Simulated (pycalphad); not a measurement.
**Effect of Ta content in Al-Ta**

All values are pycalphad results on the COST 507 light-alloy database (1999) (1 atm), not direct measurements. The data set is of 1999 and partly superseded. Phase fractions are per mole of atoms.

```tsv
alloy	liquidus (K)	first solid	solidus (K)	phases at 1250 K
Al-19.28Ta (at.%)	1887	AL3M_D022	934	AL3M_D022 0.77, liquid 0.23
Al-25.7Ta (at.%)	1902	AL3M_D022	1827	AL3M_D022 0.95, AL3TA2_L 0.05
Al-38.55Ta (at.%)	1834	AL3TA2_H	1827	AL3TA2_L 0.90, AL3M_D022 0.10
Al-51.4Ta (at.%)	1997	SIGMA	1820	SIGMA 0.62, AL3TA2_L 0.38
```

Database names, with the compositions (at.%) that they take in these runs: AL3M_D022: Al 75 Ta 25; AL3TA2_H: Al 60 Ta 40; AL3TA2_L: Al 60 Ta 40; SIGMA: Ta 57-63 Al 37-43.
